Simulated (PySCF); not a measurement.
Gas-phase reaction: 2 NH3 + C6H6 = 2 HCN + C4H10 (n-butane)

Energies from PySCF (xtb for GFN2), thermal terms from the rigid-rotor harmonic-oscillator model, ideal gas at 1 bar. The comparison is the NASA 1993 polynomial table, which mixes measured and estimated data. S°(298 K) at PBE0/def2-TZVP differs from the NASA 1993 table for C4H10 (n-butane) (-9 J/mol/K); whether the harmonic model or the table's entry is off was not settled. † marks an energy on the PBE0/def2-TZVP geometry and frequencies; other levels use their own. MP2 freezes the core. 6-31G* has spherical d functions here. All species are closed-shell singlets. B3LYP is the form with VWN-RPA correlation. MP2 isn't extrapolated to the basis-set limit; its ΔH°(298 K) is 91.4 kJ in def2-SVP and 144.6 kJ in def2-TZVPP. The harmonic model lacks anharmonicity and excited electronic states, which grow with temperature; levels with a mode under 35 cm⁻¹ are left out. Internal rotation in C4H10 (n-butane) is treated as a harmonic vibration of one conformer, which makes the entropy rough.

```tsv
level	ΔH°(298 K), kJ	minus table	ΔG°(1800 K), kJ
table	153.2	-	31.5
B3LYP/def2-TZVP†	146.5	-6.7	42.2
BLYP/def2-TZVP†	130.6	-22.6	26.3
GFN2-xTB	152.9	-0.3	57.5
HF/6-31G*	51.0	-102.2	-51.2
HF/def2-TZVP†	96.2	-57.0	-8.1
MP2/def2-SVP†	91.4	-61.8	-12.9
MP2/def2-TZVPP†	144.6	-8.6	40.3
PBE/def2-SVP	161.3	8.1	54.7
PBE/def2-TZVP†	173.2	20.0	68.9
PBE0/def2-SVP†	174.7	21.5	70.3
r2SCAN/def2-TZVP†	176.0	22.8	71.7
```
